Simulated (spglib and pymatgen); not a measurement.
## SmRu2: one structure

```yaml
crystal:
  lattice:
    - [0.00000, 3.79281, 3.79281]
    - [3.79281, 0.00000, 3.79281]
    - [3.79281, 3.79281, 0.00000]
  atoms:
    - { symbol: Sm, position: [0.00000, 0.00000, 0.00000] }
    - { symbol: Sm, position: [0.25000, 0.25000, 0.25000] }
    - { symbol: Ru, position: [0.62500, 0.62500, 0.62500] }
    - { symbol: Ru, position: [0.12500, 0.62500, 0.62500] }
    - { symbol: Ru, position: [0.62500, 0.62500, 0.12500] }
    - { symbol: Ru, position: [0.62500, 0.12500, 0.62500] }
```

Give the reciprocal lattice vectors (with 2π) and the volume of the Brillouin zone.

rows in 1/Å:
```
-0.8283   0.8283   0.8283
 0.8283  -0.8283   0.8283
 0.8283   0.8283  -0.8283
```

Zone volume 2.273 Å⁻³.

Reduce the Γ-centred 8×8×8 Monkhorst–Pack mesh by symmetry and time reversal: how many points are left?

29 of 512.

Structure: Materials Project mp-1720, relaxed with DFT. Analysis: spglib and pymatgen, 0.01 Å.
